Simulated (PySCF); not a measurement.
Precursor series Nb F-OH. Gas-phase values, no solvent. One relaxed conformer stands for each flexible species; it need not be the lowest.

Computed with PySCF 2.14.0 with PBE-D3(BJ)/def2-TZVP // r2SCAN-D4/def2-SVP. All candidates: neutral, multiplicity 1. 

LUMO: -4.20 eV
HOMO–LUMO gap: 6.01 eV
HOMO: -10.21 eV

**Question.** Name which member has these values.
(A) [Nb(OH)5]
(B) [Nb(F)5]
(C) [Nb(F)4(OH)]
(D) [Nb(F)(OH)4]

**Answer.** B, [Nb(F)5]. The others give [Nb(F)4(OH)]: -3.54 eV, 5.64 eV, -9.18 eV; [Nb(OH)5]: -2.41 eV, 4.51 eV, -6.92 eV; [Nb(F)(OH)4]: -2.63 eV, 4.92 eV, -7.55 eV
